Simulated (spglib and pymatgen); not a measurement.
**W2C: one structure**

```yaml
crystal:
  lattice:
    - [4.75632, 0.00000, 0.00000]
    - [0.00000, 6.11103, 0.00000]
    - [0.00000, 0.00000, 5.23726]
  atoms:
    - { symbol: W, position: [0.24480, 0.12358, 0.08119] }
    - { symbol: W, position: [0.75520, 0.87642, 0.91881] }
    - { symbol: W, position: [0.25520, 0.37642, 0.58119] }
    - { symbol: W, position: [0.74480, 0.62358, 0.41881] }
    - { symbol: W, position: [0.74480, 0.37642, 0.91881] }
    - { symbol: W, position: [0.25520, 0.62358, 0.08119] }
    - { symbol: W, position: [0.75520, 0.12358, 0.41881] }
    - { symbol: W, position: [0.24480, 0.87642, 0.58119] }
    - { symbol: C, position: [0.50000, 0.12175, 0.75000] }
    - { symbol: C, position: [0.50000, 0.87825, 0.25000] }
    - { symbol: C, position: [0.00000, 0.37825, 0.25000] }
    - { symbol: C, position: [0.00000, 0.62175, 0.75000] }
```

Question: Write the same structure as an XYZ file.

Answer: 
```xyz
12
Lattice="4.7563 0.0000 0.0000 0.0000 6.1110 0.0000 0.0000 0.0000 5.2373" Properties=species:S:1:pos:R:3 pbc="T T T"
W      1.1643     0.7552     0.4252
W      3.5920     5.3558     4.8120
W      1.2138     2.3003     3.0438
W      3.5425     3.8107     2.1934
W      3.5425     2.3003     4.8120
W      1.2138     3.8107     0.4252
W      3.5920     0.7552     2.1934
W      1.1643     5.3558     3.0438
C      2.3782     0.7440     3.9279
C      2.3782     5.3670     1.3093
C      0.0000     2.3115     1.3093
C      0.0000     3.7995     3.9279
```

Coordinates from mp-2034 of the Materials Project (computed, not measured). Analysis: spglib and pymatgen, 0.01 Å.
